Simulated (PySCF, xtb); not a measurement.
CH8N2Sn, SMILES [CH3][SnH]([NH2])[NH2].

GFN2-xTB (xtb) at its own geometry gives an orbital gap of 4.23 eV and a dipole moment of 2.21 D.

Geometry optimised at B3LYP-D3(BJ)/def2-SVP. The structure was generated by enumeration; whether it is a known compound was not checked. The def2 effective core potentials stand for the cores of Sn; spin–orbit coupling is left out. One conformer was computed; it need not be the lowest.

Question: What does HF/def2-TZVP (PySCF) give? (Estimate from the structure and the level; the computed values follow.)

Answer: gap 12.77 eV (levels -10.13 and 2.64 eV), dipole 1.48 D.
